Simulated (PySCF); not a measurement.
Gas-phase reaction: 3 GaI + 4 Cl ⇌ 2 GaCl₂ + GaI₃

Energies from PySCF, thermal terms from the rigid-rotor harmonic-oscillator model, ideal gas at 1 bar. † marks an energy on the PBE0/def2-TZVP geometry and frequencies; other levels use their own. MP2 and CCSD(T) freeze the core. Open shells (unrestricted): Cl (multiplicity 2, electronic degeneracy 6), GaCl₂ (multiplicity 2); the rest are closed-shell singlets. Spin-orbit splitting is ignored; it lowers the true energy and changes the entropy of Cl. I: scalar-relativistic def2 core potential, no spin-orbit coupling. Ga: all electrons, no relativistic terms. GaCl₂: computed as isolated molecules; such fragments, hydroxides, amides, oligomers or adducts are transient or little studied in the gas. MP2 isn't extrapolated to the basis-set limit; its ΔH°(298 K) is -1075.8 kJ in def2-SVP and -1156.6 kJ in def2-TZVPP. CCSD(T) isn't extrapolated to the basis-set limit; its ΔH°(298 K) is -982.8 kJ in def2-SVP and -1055.4 kJ in def2-TZVPP. The harmonic model lacks anharmonicity and excited electronic states, which grow with temperature; levels with a mode under 35 cm⁻¹ are left out. Soft modes under 120 cm⁻¹ make the harmonic entropy rough for GaCl₂, GaI₃.

| level | ΔE electronic, kJ | ΔH°(298 K), kJ | ΔS°(298 K), J/K | ΔG°(1800 K), kJ |
|---|---|---|---|---|
| BLYP/def2-TZVP† | -938 | -933 | -462 | -102 |
| CCSD(T)/def2-SVP† | -987 | -983 | -462 | -152 |
| MP2/def2-TZVPP† | -1161 | -1157 | -462 | -326 |
| PBE0/def2-SVP† | -1080 | -1076 | -462 | -245 |
| PBE0/def2-TZVP | -1083 | -1079 | -462 | -248 |
| ωB97X-V/def2-TZVP† | -1096 | -1091 | -462 | -260 |
ΔH° is lowest at MP2/def2-TZVPP† and highest at BLYP/def2-TZVP†. No reference value is set beside these.
